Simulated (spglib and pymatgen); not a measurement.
Film: CaCoSi, P4/nmm, origin choice 1 (No. 129), a = b = 3.8790 Å, c = 7.5832 Å, α = β = γ = 90.00°.

Substrate: TiO2, P4₂/mnm (No. 136), a = b = 4.5998 Å, c = 2.9592 Å, α = β = γ = 90.00°; face (001).

Find a small coincidence cell for low-index faces of CaCoSi on TiO2 (001), and its misfit.

This is not unique; one that fits is lattice matching after Zur and McGill, cells up to 250 Å², about 3 % in length and 1 % in angle, strain as put on the film; geometry alone, chemistry at the interface ignored.

| film face | film meshes | substrate meshes | area (Å²) | side 1 (Å) | side 2 (Å) | angle (°) | strain 1 (%) | strain 2 (%) |
|---|---|---|---|---|---|---|---|---|
| (001) | 13 | 9 | 190.4 | 13.80 | 13.80 | 90.0 | -1.3 | -1.3 |
| (100) | none | – | – | – | – | – | – | – |
| (110) | none | – | – | – | – | – | – | – |
| (101) | none | – | – | – | – | – | – | – |

TiO2: Structure: Materials Project mp-2657, relaxed with DFT.

Coordinates from mp-1018658 of the Materials Project (computed, not measured). Analysis: spglib and pymatgen, 0.01 Å.
